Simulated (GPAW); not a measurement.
# STM contrast on 2H-YI2 monolayer

Wanted: filled- and empty-state images of 2H-YI2 monolayer, with its work function.

Main program and level: GPAW 26.7.0; GPAW, PAW setups; layer in a repeated cell with vacuum, relaxation of atoms and in-plane cell, in the first sound run; inputs show where later runs differ.

**1. The starting structure**

The cell holds 3 atoms: 2 I and 1 Y. Cell: a = 4.233 Å, b = 4.233 Å, c = 22.177 Å, α = 90.0°, β = 90.0°, γ = 120.0°. Vacuum lies along c.

As a file:

```cif
data_structure
_symmetry_space_group_name_H-M 'P 1'
_symmetry_Int_Tables_number 1
_cell_length_a 4.2332
_cell_length_b 4.2332
_cell_length_c 22.1775
_cell_angle_alpha 90.000
_cell_angle_beta 90.000
_cell_angle_gamma 120.000
_cell_volume 344.18
loop_
_atom_site_label
_atom_site_type_symbol
_atom_site_fract_x
_atom_site_fract_y
_atom_site_fract_z
_atom_site_occupancy
I1 I 0.33333 0.66667 0.40582 1
Y2 Y 0.00000 0.00000 0.50000 1
I3 I 0.33333 0.66667 0.59418 1
```

**2. Relaxing the atoms**

The atoms are relaxed first, since the surface dipole, and with it the work function, follows the positions of the outer layers.

run.py

```python
import json
import numpy as np
from ase import Atoms
from ase.filters import FrechetCellFilter
from ase.optimize import BFGS
from gpaw import GPAW, PW

slab = Atoms(
    ['I', 'Y', 'I'],
    positions=[
        [-0.00000, 2.44406, 9.00000],
        [0.00000, 0.00000, 11.08873],
        [-0.00000, 2.44406, 13.17746]],
    cell=[[4.23324, 0.0, 0.0], [-2.11662, 3.66609, 0.0], [0.0, 0.0, 22.1775]],
    pbc=[True, True, True])

slab.calc = GPAW(mode=PW(600), xc='PBE', kpts={'size': (9, 9, 1), 'gamma': True},
                 occupations={'name': 'fermi-dirac', 'width': 0.05}, nbands='160%',
                 convergence={'density': 1e-05}, maxiter=200,
                 symmetry={'tolerance': 1e-3}, txt='slab.txt')
result = {}
# The in-plane cell is free; stress needs a cell that repeats along all three vectors
path = []
opt = BFGS(FrechetCellFilter(slab, mask=[1, 1, 0, 0, 0, 1]), maxstep=0.2)
opt.attach(lambda: path.append((slab.get_potential_energy(), slab.positions.tolist(), slab.get_forces().tolist())))
result['relaxed'] = bool(opt.run(fmax=0.02, steps=45))
result['path'] = path
result['cell'] = slab.cell.tolist()
print('in-plane lattice', slab.cell.cellpar().round(4)[[0, 1, 5]])
energy = slab.get_potential_energy()
fermi = slab.calc.get_fermi_level()
v = slab.calc.get_electrostatic_potential().mean((0, 1)) - fermi
n = slab.calc.get_pseudo_density().mean((0, 1))
L = slab.cell[2, 2]
z = np.arange(len(v)) * L / len(v)
low, high = slab.positions[:, 2].min(), slab.positions[:, 2].max()
below, above = np.interp([low - 6.8, high + 6.8], z, v)
slopes = [np.interp(x, z, np.gradient(v, z)) for x in (low - 6.8, high + 6.8)]
eps = np.array([[slab.calc.get_eigenvalues(k, s) for k in range(len(slab.calc.get_ibz_k_points()))]
                for s in range(slab.calc.get_number_of_spins())]) - fermi
top, bottom = eps[eps < 0].max(), eps[eps > 0].min()
dipole = slab.get_dipole_moment()[2]
print(f'energy {energy:.4f} eV, Fermi level {fermi:.4f} eV, dipole {dipole:.5f} e A')
print(f'potential 6.8 A off the faces, from the Fermi level: lower {below:.4f} eV, upper {above:.4f} eV')
print(f'slope of the potential there: lower {slopes[0]:.5f}, upper {slopes[1]:.5f} eV/A')
print(f'nearest levels on the mesh: {top:.4f} and {bottom:.4f} eV')
print('magnetic moment', round(slab.get_magnetic_moment(), 3))
result.update(energy=energy, fermi=fermi, dipole=dipole, below=below, above=above, slopes=slopes, edges=[top, bottom],
              z=z.tolist(), v=v.tolist(), n=n.tolist(), positions=slab.positions.tolist(),
              forces=slab.get_forces(apply_constraint=False).tolist(), moments=slab.get_magnetic_moments().tolist())
json.dump(result, open('result.json', 'w'))
```

Run with:

```console
$ OMP_NUM_THREADS=1 OPENBLAS_NUM_THREADS=1 python run.py
```

The program printed:

```text
Step          Energy          fmax
BFGS:    0      -11.384387        0.682133
BFGS:    1      -11.409027        0.616470
BFGS:    2      -11.509800        0.187817
BFGS:    3      -11.514403        0.058000
BFGS:    4      -11.514570        0.037195
BFGS:    5      -11.514681        0.039150
BFGS:    6      -11.515000        0.040244
BFGS:    7      -11.515254        0.025692
BFGS:    8      -11.515370        0.006776
in-plane lattice [  4.1189   4.1189 120.    ]
energy -11.5034 eV, Fermi level -0.4265 eV, dipole -0.00034 e A
potential 6.8 A off the faces, from the Fermi level: lower 3.6516 eV, upper 3.6530 eV
slope of the potential there: lower -0.00034, upper -0.00026 eV/A
nearest levels on the mesh: -0.0334 and 0.0378 eV
magnetic moment 0.0
```

Wall time 4.4 min (1 thread of INTEL XEON PLATINUM 8581C at 2.10GHz (Emerald Rapids), shared host); peak memory 0.42 GiB.

Numbers from this step:

* dipole along the normal: -3.44e-4 e·Å
* levels nearest the Fermi level on the mesh: -0.03337, 0.03775 eV from the Fermi level

The electrostatic potential energy of an electron (without an applied field's), less the Fermi level, planar mean by z:

```csv
z (Å),"electrostatic potential energy of an electron (without an applied field's), less the Fermi level, planar mean (eV)"
0.0,3.65
0.5,3.65
1.0,3.65
1.5,3.65
2.0,3.65
2.5,3.65
3.0,3.65
3.5,3.65
4.0,3.65
4.5,3.65
5.0,3.65
5.5,3.65
6.0,3.65
6.5,3.63
7.0,3.55
7.5,3.20
8.0,1.64
8.5,-4.43
9.0,-15.3
9.5,-10.1
10.0,-3.21
10.5,-6.17
11.0,-13.6
11.5,-9.08
12.0,-3.21
12.5,-6.51
13.0,-15.8
13.5,-8.49
14.0,0.300
14.5,2.88
15.0,3.48
15.5,3.62
16.0,3.65
16.5,3.65
17.0,3.65
17.5,3.65
18.0,3.65
18.5,3.65
19.0,3.65
19.5,3.65
20.0,3.65
20.5,3.65
21.0,3.65
21.5,3.65
22.0,3.65
```

The pseudo valence density, planar mean oscillates, so the rows of the table below give means over windows of 1 Å about each position, cut where the curve ends. Its maxima inside the range that stand out by 2 % of the span (Å: e/Å³): 8.6: 0.263, 9.7: 0.292, 11.1: 0.634, 12.5: 0.292, 13.6: 0.263. Its minima: 9.2: 0.136, 10.2: 0.212, 12.0: 0.212, 13.0: 0.136.

Pseudo valence density, planar mean against z; means over each step:

```csv
z (Å),"pseudo valence density, planar mean (e/Å³)"
5,1.8e-5
6,3.6e-4
7,0.00752
8,0.110
9,0.205
10,0.252
11,0.493
12,0.261
13,0.211
14,0.148
15,0.0127
16,6.1e-4
17,3.1e-5
```

The relaxation lowered the energy of the cell by 0.133 eV (energies extrapolated to zero smearing; the optimiser's log prints free energies). The largest force left on a free atom is 0.0067 eV/Å.

**3. Plane waves, PBE**

The work function is the vacuum plateau of the electrostatic potential less the Fermi level; a dipole layer lets the two faces have plateaus of their own.

This step: GPAW, PAW setups; slab in vacuum (GPAW 26.7.0).

The cell differs from the one that the last finished run ended in (c 22.177 → 21.969 Å).

run.py

```python
import json
import numpy as np
from ase import Atoms
from ase.dft.stm import STM
from gpaw import GPAW, PW

slab = Atoms(
    ['I', 'Y', 'I'],
    positions=[
        [0.00000, 2.37802, 9.00000],
        [-0.00000, -0.00000, 10.98466],
        [0.00000, 2.37802, 12.96931]],
    cell=[[4.11886, 0.0, 0.0], [-2.05943, 3.56703, 0.0], [0.0, 0.0, 21.9693]],
    pbc=[True, True, False])

slab.calc = GPAW(mode=PW(400), xc='PBE', kpts={'size': (9, 9, 1), 'gamma': True},
                 occupations={'name': 'fermi-dirac', 'width': 0.05}, nbands='160%',
                 convergence={'density': 1e-05}, maxiter=200,
                 poissonsolver={'dipolelayer': 'xy'},
                 symmetry={'tolerance': 1e-3}, txt='slab.txt')
result = {}
energy = slab.get_potential_energy()
fermi = slab.calc.get_fermi_level()
v = slab.calc.get_electrostatic_potential().mean((0, 1)) - fermi
n = slab.calc.get_pseudo_density().mean((0, 1))
L = slab.cell[2, 2]
z = np.arange(len(v)) * L / len(v)
low, high = slab.positions[:, 2].min(), slab.positions[:, 2].max()
below, above = np.interp([low - 6.8, high + 6.8], z, v)
slopes = [np.interp(x, z, np.gradient(v, z)) for x in (low - 6.8, high + 6.8)]
eps = np.array([[slab.calc.get_eigenvalues(k, s) for k in range(len(slab.calc.get_ibz_k_points()))]
                for s in range(slab.calc.get_number_of_spins())]) - fermi
top, bottom = eps[eps < 0].max(), eps[eps > 0].min()
dipole = slab.get_dipole_moment()[2]
print(f'energy {energy:.4f} eV, Fermi level {fermi:.4f} eV, dipole {dipole:.5f} e A')
print(f'potential 6.8 A off the faces, from the Fermi level: lower {below:.4f} eV, upper {above:.4f} eV')
print(f'slope of the potential there: lower {slopes[0]:.5f}, upper {slopes[1]:.5f} eV/A')
print(f'nearest levels on the mesh: {top:.4f} and {bottom:.4f} eV')
print('magnetic moment', round(slab.get_magnetic_moment(), 3))
result.update(energy=energy, fermi=fermi, dipole=dipole, below=below, above=above, slopes=slopes, edges=[top, bottom],
              z=z.tolist(), v=v.tolist(), n=n.tolist(), positions=slab.positions.tolist(),
              forces=slab.get_forces(apply_constraint=False).tolist(), moments=slab.get_magnetic_moments().tolist())

# Images need the states of the whole zone, up to time reversal
slab.calc = slab.calc.fixed_density(symmetry={'point_group': False}, txt='states.txt', nbands='250%',
                                    convergence={'bands': 'CBM+1.3'})
stm = STM(slab)
result['stm'] = []
for bias in [-1.0, 1.0]:
    height = high + 3.5
    current = stm.get_averaged_current(bias, height)
    x, y, h = stm.scan(bias, current)
    i, f = divmod(height / L * stm.ldos.shape[2], 1)
    I = abs((1 - f) * stm.ldos[:, :, int(i)] + f * stm.ldos[:, :, int(i) + 1])
    print(f'bias {bias} V: mean current at 3.5 A {current:.4e}, corrugation {np.ptp(h):.4f} A')
    result['stm'].append(dict(bias=bias, current=current, h=(h - high).tolist(), I=I.tolist()))
json.dump(result, open('result.json', 'w'))
```

The program printed:

```text
energy -11.4834 eV, Fermi level -0.3963 eV, dipole 0.00037 e A
potential 6.8 A off the faces, from the Fermi level: lower 3.6537 eV, upper 3.6516 eV
slope of the potential there: lower -0.00004, upper 0.00004 eV/A
nearest levels on the mesh: -0.0334 and 0.0378 eV
magnetic moment 0.0
bias -1.0 V: mean current at 3.5 A 2.6876e-06, corrugation 0.3240 A
bias 1.0 V: mean current at 3.5 A 1.4363e-05, corrugation 0.4186 A
```

It took 59 s on 1 thread; peak memory 0.44 GiB.

Numbers from this step:

```
dipole along the normal                    : 3.68e-4 e·Å
levels nearest the Fermi level on the mesh : -0.03338, 0.03777 eV from the Fermi level
upper work function                        : 3.652 eV
lower work function                        : 3.654 eV
corrugation -1                             : 0.3240 Å
corrugation 1                              : 0.4186 Å
```

Table of electrostatic potential energy of an electron (without an applied field's), less the Fermi level, planar mean by z:

```csv
z (Å),"electrostatic potential energy of an electron (without an applied field's), less the Fermi level, planar mean (eV)"
0,3.65
1,3.65
2,3.65
3,3.65
4,3.65
5,3.65
6,3.65
7,3.52
8,0.913
9,-16.1
10,-3.08
11,-13.9
12,-3.07
13,-15.9
14,1.15
15,3.53
16,3.65
17,3.65
18,3.65
19,3.65
20,3.65
21,3.65
```

The pseudo valence density, planar mean oscillates, so the rows of the table below give means over windows of 1.15 Å about each position, cut where the curve ends. Its maxima inside the range that stand out by 2 % of the span (Å: e/Å³): 8.6: 0.259, 9.6: 0.285, 11.1: 0.610, 12.3: 0.285, 13.4: 0.259. Its minima: 9.0: 0.130, 10.0: 0.211, 11.9: 0.211, 13.0: 0.130.

The pseudo valence density, planar mean by z; means over each step:

z (Å), pseudo valence density, planar mean (e/Å³) and a bar:
```
     5.17      0.000 
     6.33      0.001 
     7.47      0.044 ###
     8.62      0.195 ############
     9.77      0.249 ################
    10.92      0.472 ##############################
    12.07      0.253 ################
    13.22      0.204 #############
    14.37      0.058 ####
    15.52      0.002 
    16.67      0.000 
    17.82      0.000
```

Tip height over the top atom over a1 and a2. Sample bias -1 V, constant current at the mean current 3.5 Å over the top atom.

Ten even steps from '_' (3.31 Å) to '@' (3.64 Å):
```
____..::--==++**########**++==--::..____
__..::--==++**####%%####**++==--::..____
..::--==++**##%%%%%%%%##**++==--::..____
::--==++**##%%@@@@@@%%##**++==--::......
--==++**##%%@@@@@@@@%%##**++==--::::::::
==++**##%%@@@@@@@@@@%%##**++==----::----
++**##%%@@@@@@@@@@@@%%##**++++==----==++
**####%%@@@@@@@@@@%%####**++++======++++
**##%%%%@@@@@@@@%%%%##****++++++++++++**
######%%%%%%%%%%######****++++++++++****
**################********++++++++******
****************************************
++++++++++++++++++++++++********++++++++
==============++++++++++******++++++++++
--------------====++++++****++++++====--
::::::::::::----==++++++**++++++==----::
..........::::--==++++****++++==--::::..
________..::--==++++******++++==--::..__
________..::--++++********++++--::..____
______..::--==++****##****++==--::..____
```
Columns: a1 from 0 to 0.95; rows upwards: a2 from 0 to 0.95.

Local density of states summed over the bias window over a1 and a2. Sample bias -1 V, constant height 3.5 Å over the top atom.

Values in units of 1e-6 arbitrary, 12 rows by 16 columns, each cell a mean:
```
1.7 1.8 2.0 2.3 2.6 2.9 3.1 3.2 3.2 3.1 2.8 2.5 2.2 1.9 1.8 1.7
1.9 2.1 2.4 2.7 3.1 3.3 3.5 3.5 3.4 3.2 2.8 2.5 2.2 2.0 1.8 1.8
2.2 2.5 2.8 3.2 3.5 3.7 3.8 3.8 3.5 3.2 2.9 2.5 2.2 2.1 2.0 2.0
2.6 2.9 3.2 3.6 3.8 3.9 3.9 3.8 3.5 3.1 2.8 2.5 2.3 2.2 2.3 2.4
2.9 3.2 3.4 3.7 3.9 3.9 3.8 3.6 3.3 3.0 2.8 2.6 2.5 2.5 2.5 2.7
3.0 3.2 3.4 3.6 3.7 3.6 3.5 3.3 3.1 2.9 2.8 2.7 2.6 2.6 2.7 2.9
3.0 3.1 3.1 3.2 3.2 3.1 3.0 2.9 2.9 2.8 2.8 2.7 2.7 2.8 2.8 2.9
2.7 2.7 2.7 2.7 2.7 2.7 2.7 2.7 2.7 2.8 2.8 2.8 2.8 2.7 2.7 2.7
2.4 2.3 2.3 2.3 2.4 2.4 2.5 2.6 2.7 2.7 2.8 2.7 2.7 2.6 2.5 2.4
2.0 1.9 1.9 2.0 2.1 2.2 2.4 2.6 2.7 2.8 2.7 2.7 2.5 2.3 2.2 2.1
1.7 1.7 1.8 1.9 2.1 2.3 2.5 2.7 2.8 2.8 2.7 2.6 2.4 2.1 2.0 1.8
1.7 1.7 1.8 2.0 2.3 2.5 2.7 2.9 3.0 2.9 2.8 2.5 2.2 2.0 1.8 1.7
```
Columns: a1 from 0 to 0.95; rows upwards: a2 from 0 to 0.95.

Tip height over the top atom over a1 and a2. Sample bias 1 V, constant current at the mean current 3.5 Å over the top atom.

Ten even steps from '0' (3.27 Å) to '9' (3.69 Å):
```
00124556677665542100
01245667787766542100
12456778888776542111
24567889998876542111
35678899998876532222
45678999998765433233
56789999998765433334
66789999987665433345
67889999887654433445
67788888776544333445
66778877665543333455
66677766654433333445
55666655544333333445
45555544443333333444
34444333333333333333
22222233333333333332
11111223344444433221
00011233444544433211
00011234555555432110
00012345666665432100
```
Columns: a1 from 0 to 0.95; rows upwards: a2 from 0 to 0.95.

Local density of states summed over the bias window over a1 and a2. Sample bias 1 V, constant height 3.5 Å over the top atom.

Ten even steps from '_' (1.03 × 1e-5 arbitrary) to '@' (2.12 × 1e-5 arbitrary):
```
______..::--==++++++++++++==--::..______
____..::--==++**********++==--::..______
__..::--==++**########**++==--::..______
..::--==++##%%%%%%%%%%##++==--::....__..
::--==++##%%@@@@@@@@%%##++==--::........
--==++**%%@@@@@@@@@@%%**++==--::......::
--++**##%%@@@@@@@@%%##**++--::::....::::
==++**##%%@@@@@@%%##**++==--::::::::::--
==++**##%%@@@@%%##**++==----::::::::----
==++**##%%%%%%##**++==----::::::::::----
==++****####****++==----::::::::::::----
==++++++++++++++==----::::::..::::::----
--============------::::::....::::::----
--------------::::::::::......::::::::::
::::::::::::::::::::::::::::::::::::::::
................::::::::::::::::::......
________........::::::::::::::::........
__________....::::----------::::....____
________....::::------------::::....____
________..::----==========----::..______
```
Columns: a1 from 0 to 0.95; rows upwards: a2 from 0 to 0.95.

The potential is flat to 4.1e-5 eV/Å where it is read, so the vacuum is wide enough.

**4. A changed run**

One more run, with changed settings.

run.py: that of step 3 with these lines changed.

```diff
@@ -3,3 +3,2 @@
 from ase import Atoms
-from ase.dft.stm import STM
 from gpaw import GPAW, PW
@@ -16,4 +15,4 @@
 slab.calc = GPAW(mode=PW(400), xc='PBE', kpts={'size': (9, 9, 1), 'gamma': True},
-                 occupations={'name': 'fermi-dirac', 'width': 0.05}, nbands='160%',
-                 convergence={'density': 1e-05}, maxiter=200,
+                 occupations={'name': 'fermi-dirac', 'width': 0.05}, nbands='80%',
+                 convergence={'density': 1e-05}, maxiter=100,
                  poissonsolver={'dipolelayer': 'xy'},
@@ -42,16 +41,2 @@
               forces=slab.get_forces(apply_constraint=False).tolist(), moments=slab.get_magnetic_moments().tolist())
-
-# Images need the states of the whole zone, up to time reversal
-slab.calc = slab.calc.fixed_density(symmetry={'point_group': False}, txt='states.txt', nbands='250%',
-                                    convergence={'bands': 'CBM+1.3'})
-stm = STM(slab)
-result['stm'] = []
-for bias in [-1.0, 1.0]:
-    height = high + 3.5
-    current = stm.get_averaged_current(bias, height)
-    x, y, h = stm.scan(bias, current)
-    i, f = divmod(height / L * stm.ldos.shape[2], 1)
-    I = abs((1 - f) * stm.ldos[:, :, int(i)] + f * stm.ldos[:, :, int(i) + 1])
-    print(f'bias {bias} V: mean current at 3.5 A {current:.4e}, corrugation {np.ptp(h):.4f} A')
-    result['stm'].append(dict(bias=bias, current=current, h=(h - high).tolist(), I=I.tolist()))
 json.dump(result, open('result.json', 'w'))
```

The program printed:

```text
ValueError: Too few bands!  Electrons: 25.0, bands: 80%
```

Elapsed: 0.86 s, on 1 thread; peak memory 0.1 GiB.

The run ended with an error.

The program's message: “ValueError: Too few bands! Electrons: 25.0, bands: 80%”

The change that led to it: nbands = "80 % of the filled bands".

**5. Outcome**

```yaml
work_function_both_faces: 3.65 eV
dipole_along_the_normal: 3.7e-4 e Å, near the numerical noise
corrugation_at_minus_1_v: 0.324 Å
corrugation_at_1_v: 0.419 Å
```

In words: The corrugation at constant current is largest at 1 V, where the tip height varies by 0.42 Å over the cell. Negative sample bias images filled states, positive bias empty ones. The images are of Tersoff-Hamann type: an s-wave tip, no tip-sample forces, heights closer than in a microscope. The small printed dipole stands for a step of -4.5 meV from the lower to the upper face, and the probes find -2.1 meV; values this small are near the numerical noise of both. The cell holds an odd number of electrons, so without spin polarisation it must come out metallic and without a moment, whatever its true state. The layer's cell and atoms come from the relaxation; spin-orbit coupling and temperature are left out.

[Logs are printed without paths, hosts, clocks, repeated set-up lines and the standing remarks that a program may print on its own settings, such as how far it seeks lower states.]

[Hosts, paths, dates, database ids (printed as entryN), source tags and the programs' standing remarks are cut or masked in the printed files.]
